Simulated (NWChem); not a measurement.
CH₅F₃Si₂; SMILES F[Si](F)(F)C[SiH3]

```xyz
11

Si     0.0477     2.3333     0.0004
C     -1.0017     0.7476     0.0168
Si    -0.0240    -0.8155    -0.0014
F      0.3186    -1.2818    -1.4901
F     -0.7950    -2.0233     0.7068
F      1.3673    -0.6410     0.7682
H      0.7224     2.5079     1.3108
H      1.0764     2.2575    -1.0690
H     -0.8269     3.5085    -0.2560
H     -1.6352     0.7596     0.9128
H     -1.6751     0.7472    -0.8496
```
Atoms are numbered in this order, from 1.

Computed with NWChem. Coordinates come from a B3LYP/6-31G* (spherical d) optimisation. Total energies compare along this basis series because the functional is fixed.

| level | basis functions | energy (Ha) | highest occupied level (eV) | orbital gap (eV) | dipole (D) | relative time |
|---|---|---|---|---|---|---|
| PBE0/3-21G | 72 | -914.3200 | -9.69 | 10.45 | 2.75 | 1 |
| PBE0/pcseg-1 | 117 | -919.1528 | -9.76 | 9.92 | 2.66 | 5 |
| PBE0/aug-pcseg-1 | 191 | -919.1754 | -9.70 | 9.22 | 2.46 | 10 |
| PBE0/pcseg-2 | 258 | -919.4505 | -9.68 | 9.56 | 2.51 | 20 |
| PBE0/def2-TZVPP | 278 | -919.4461 | -9.65 | 9.77 | 2.42 | 30 |

Relative times are rough (shared machine, one core).
